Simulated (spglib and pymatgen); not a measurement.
## AsIrS structure problem

Data:

```
CELL_PARAMETERS angstrom
      5.81620     0.00000     0.00000
      0.00000     5.81620     0.00000
      0.00000     0.00000     5.81620
ATOMIC_POSITIONS crystal
  As 0.11691 0.88309 0.38309
  As 0.38309 0.11691 0.88309
  As 0.61691 0.61691 0.61691
  As 0.88309 0.38309 0.11691
  Ir 0.49680 0.50320 0.00320
  Ir 0.00320 0.49680 0.50320
  Ir 0.99680 0.99680 0.99680
  Ir 0.50320 0.00320 0.49680
  S  0.88742 0.11258 0.61258
  S  0.61258 0.88742 0.11258
  S  0.38742 0.38742 0.38742
  S  0.11258 0.61258 0.88742
```

Problem. Find the space group, the conventional cell and the occupied Wyckoff positions.

Solution. Cubic, point group 23, Pearson symbol cP12; the primitive cell holds 12 atoms. Sites, in one of the equivalent choices of origin:

Space group P2₁3 (No. 198); a = b = c = 5.8162 Å, α = β = γ = 90.00°

| atom | site | symmetry | x | y | z |
|---|---|---|---|---|---|
| As | 4a | .3. | 0.6169 | 0.6169 | 0.6169 |
| Ir | 4a | .3. | 0.9968 | 0.9968 | 0.9968 |
| S | 4a | .3. | 0.3874 | 0.3874 | 0.3874 |

The structure is the DFT-relaxed one (GGA, GGA+U or r2SCAN) of Materials Project entry mp-1228823. (spglib and pymatgen; tolerance 0.01 Å.)
